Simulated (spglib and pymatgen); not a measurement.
The cell below is in an arbitrary setting: basis, origin, orientation and order of atoms are not standard.

```
TmGePd
1.0
  -18.76430   -18.24811   -17.02418
   -7.74244    -7.28158    -3.49153
   -5.88083     0.07245     4.73101
Ge Pd Tm
6 6 6
Cartesian
 -7.85553  -5.21102  -2.43015
 -7.82575  -3.31955   1.36277
-19.32583 -14.35294  -6.76869
-24.54660 -19.53447 -13.15246
-20.76308 -15.78297  -8.53335
-20.82013 -17.68854 -12.33345
-23.09359 -18.00581 -11.20113
 -9.23176  -6.65735  -4.27526
 -9.44343  -4.84617  -0.45610
-19.29100 -16.24409 -10.61135
 -5.65178  -3.12318   0.06408
-22.81570 -19.77895 -14.99516
-17.80514 -16.94741 -13.18875
-16.40481 -15.11280 -10.57904
 -6.38580  -6.00740  -5.18273
-21.43234 -20.60202 -17.73426
-20.08391 -18.76454 -15.07832
 -5.00091  -4.17925  -2.57404
```

Q: Determine the space group and list the independent atoms.

A: Orthorhombic, point group mm2, Pearson symbol oI36; the primitive cell holds 18 atoms. Sites, in one of the equivalent choices of origin:

Space group Imm2 (No. 44); a = 4.334 Å, b = 20.613 Å, c = 7.548 Å, α = β = γ = 90.00°

```json
[
 {"atom": "Tm", "site": "2b", "symmetry": "mm2", "x": "0.5000", "y": "0.0000", "z": "0.0331"},
 {"atom": "Tm", "site": "4d", "symmetry": "m..", "x": "0.0000", "y": "0.1670", "z": "0.5346"},
 {"atom": "Tm", "site": "2a", "symmetry": "mm2", "x": "0.0000", "y": "0.0000", "z": "0.4509"},
 {"atom": "Tm", "site": "4d", "symmetry": "m..", "x": "0.0000", "y": "0.3332", "z": "0.4586"},
 {"atom": "Ge", "site": "4d", "symmetry": "m..", "x": "0.0000", "y": "0.0927", "z": "0.1542"},
 {"atom": "Ge", "site": "4d", "symmetry": "m..", "x": "0.5000", "y": "0.2369", "z": "0.3399"},
 {"atom": "Ge", "site": "4d", "symmetry": "m..", "x": "0.0000", "y": "0.4348", "z": "0.1520"},
 {"atom": "Pd", "site": "4d", "symmetry": "m..", "x": "0.0000", "y": "0.0726", "z": "0.8222"},
 {"atom": "Pd", "site": "4d", "symmetry": "m..", "x": "0.0000", "y": "0.2320", "z": "0.1682"},
 {"atom": "Pd", "site": "4d", "symmetry": "m..", "x": "0.5000", "y": "0.1051", "z": "0.3269"}
]
```

Structure: Materials Project mp-980202, relaxed with DFT. Analysis: spglib and pymatgen, 0.01 Å.
